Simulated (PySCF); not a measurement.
Gas-phase reaction: Si₂C + 2 CH₃SiH₂ → 2 Si₂H₅ + 3 C

Method: PySCF energies plus ideal-gas RRHO corrections (1 bar). S°(298 K) at PBE0/def2-TZVP differs from the NASA 1993 table for Si₂C (+23 J/mol/K); whether the harmonic model or the table's entry is off was not settled. † marks an energy on the PBE0/def2-TZVP geometry and frequencies; other levels use their own. MP2 and CCSD(T) freeze the core. 6-31G* has spherical d functions here. Open shells (unrestricted): CH₃SiH₂ (multiplicity 2), Si₂H₅ (multiplicity 2), C (multiplicity 3, electronic degeneracy 9); the rest are closed-shell singlets. Spin-orbit splitting is ignored; it lowers the true energy and changes the entropy of C. CH₃SiH₂, Si₂H₅: computed as isolated molecules; such fragments, hydroxides, amides, oligomers or adducts are transient or little studied in the gas. MP2 isn't extrapolated to the basis-set limit; its ΔH°(298 K) is 1767.7 kJ in def2-SVP and 1804.7 kJ in def2-TZVPP. CCSD(T) isn't extrapolated to the basis-set limit; its ΔH°(298 K) is 1677.4 kJ in def2-SVP and 1692.4 kJ in def2-TZVPP. The harmonic model lacks anharmonicity and excited electronic states, which grow with temperature; levels with a mode under 35 cm⁻¹ are left out. Internal rotation in CH₃SiH₂, Si₂H₅ is treated as a harmonic vibration of one conformer, which makes the entropy rough. Warning, point group unlike the PBE0 one: Si₂C (HF/6-31G*).

```
level                ΔE electronic, kJ  ΔH°(298 K), kJ  ΔS°(298 K), J/K  ΔG°(1400 K), kJ
-------------------  -----------------  --------------  ---------------  ---------------
CCSD(T)/def2-TZVPP†               1757            1692              257             1291
HF/6-31G*                         1222            1152              264              746
M06-2X/def2-TZVP†                 1849            1784              257             1382
MP2/def2-TZVPP†                   1869            1805              257             1403
PBE/def2-TZVP†                    1922            1857              257             1456
LDA/def2-TZVP†                    2147            2082              257             1681
ωB97M-V/def2-TZVP†                1834            1770              257             1368
```
ΔH° is lowest at HF/6-31G* and highest at LDA/def2-TZVP†. No reference value is set beside these.
